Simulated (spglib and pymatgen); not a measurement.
## Li2InP2HO8 in P2₁

Space group P2₁ (No. 4); a = 4.8926 Å, b = 8.3679 Å, c = 7.8474 Å, α = γ = 90.00°, β = 103.27°

```json
[
 {"atom": "Li", "site": "2a", "symmetry": "1", "x": "0.6351", "y": "0.1332", "z": "0.0941"},
 {"atom": "Li", "site": "2a", "symmetry": "1", "x": "0.1429", "y": "0.3654", "z": "0.5885"},
 {"atom": "In", "site": "2a", "symmetry": "1", "x": "0.2498", "y": "0.0002", "z": "0.7447"},
 {"atom": "H", "site": "2a", "symmetry": "1", "x": "0.2041", "y": "0.9863", "z": "0.2361"},
 {"atom": "P", "site": "2a", "symmetry": "1", "x": "0.1155", "y": "0.3456", "z": "0.9826"},
 {"atom": "P", "site": "2a", "symmetry": "1", "x": "0.6098", "y": "0.1510", "z": "0.4746"},
 {"atom": "O", "site": "2a", "symmetry": "1", "x": "0.2462", "y": "0.1866", "z": "0.9427"},
 {"atom": "O", "site": "2a", "symmetry": "1", "x": "0.7468", "y": "0.3127", "z": "0.4441"},
 {"atom": "O", "site": "2a", "symmetry": "1", "x": "0.0085", "y": "0.9288", "z": "0.2022"},
 {"atom": "O", "site": "2a", "symmetry": "1", "x": "0.4817", "y": "0.0696", "z": "0.2978"},
 {"atom": "O", "site": "2a", "symmetry": "1", "x": "0.8839", "y": "0.3204", "z": "0.0843"},
 {"atom": "O", "site": "2a", "symmetry": "1", "x": "0.3885", "y": "0.1810", "z": "0.5861"},
 {"atom": "O", "site": "2a", "symmetry": "1", "x": "0.3405", "y": "0.4633", "z": "0.0798"},
 {"atom": "O", "site": "2a", "symmetry": "1", "x": "0.1616", "y": "0.5369", "z": "0.4203"}
]
```

### Question
Do the factor-group analysis of the Γ-point phonons.

### Answer
Point group 2, 28 atoms in the primitive cell, 84 modes. Γ = 42A + 42B. Acoustic: A + 2B. IR active: 41A + 40B. Raman active: 41A + 40B. Silent: none. (Labels as in phonopy's character tables, standard setting.)

Coordinates from mp-1222810 of the Materials Project (computed, not measured). Analysis: spglib and pymatgen, 0.01 Å.
